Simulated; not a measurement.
Planning a run of the program on TeAs2S2 (tetradymite) (R-3m). The input:

The structure was built from a prototype and need not be the compound's stable phase.

```yaml
crystal:
  lattice:
    - [1.8797108042, 1.0852515388, 9.0251901195]
    - [-1.8797108042, 1.0852515388, 9.0251901195]
    - [0.0, -2.1705030777, 9.0251901195]
  atoms:
    - { symbol: As, position: [0.4058369195, 0.4058369195, 0.4058369195] }
    - { symbol: As, position: [0.5941630805, 0.5941630805, 0.5941630805] }
    - { symbol: S, position: [0.2131932066, 0.2131932066, 0.2131932066] }
    - { symbol: S, position: [0.7868067934, 0.7868067934, 0.7868067934] }
    - { symbol: Te, position: [0.0, 0.0, 0.0] }
kpoints:
  mp_grid: { grid: [6, 6, 6] }
hamiltonian:
  xc: pbe
scf:
  occupations: { method: fixed }
gw:
  n_empty_bands: 179
  ecut_chi: 150
  qp_bands: [v1, c1]
  qp_kpoints: []
  bse:
    transition_bands: [v8, c5]
    qp_source: scissors
    spin: both
    broadening: 0.15
    e_max: 7
    de: 0.05
    n_excitons: 12
    scissors: 0.161
```

```sh
dft run input.yaml --threads 3 --pin off --max-ram 64512MiB --backend cuda --events-out ev --progress --plain --runs-dir out --devices 1 --max-vram 24GiB  # rebuilt from the run's record
```

Question: Estimate wall time and host memory on 1 × NVIDIA H100 80GB HBM3 (shared by 3 runs) with 3 threads of AMD EPYC 7R13 (Zen 3), shared host.

It took 2.2 min; on shared hardware allow 66 s to 4.4 min. Peak host memory was 3.3 GiB. The sizes that set the cost: 2167 plane waves a state, 32 irreducible k points, 208 bands summed, 457 plane waves in the screening, 8645 rows in the electron-hole matrix and 7 SCF cycles.

The kernel grows as the square of the matrix size, and full diagonalisation as its cube.

[Paths, hosts, dates, memory and timing lines, banners, echoed tables and standing remarks are left out of the program output.]

[Logs are printed without paths, hosts, clocks, repeated set-up lines and the standing remarks that a program may print on its own settings, such as how far it seeks lower states.]

[Runs of the session that timed out or met a known fault of the program may be left out.]

[Cells called generated may have been cut or substituted from an entry of the Crystallography Open Database or the Materials Project.]

[Hosts, paths, dates, database ids (printed as entryN), source tags and the programs' standing remarks are cut or masked in the printed files.]
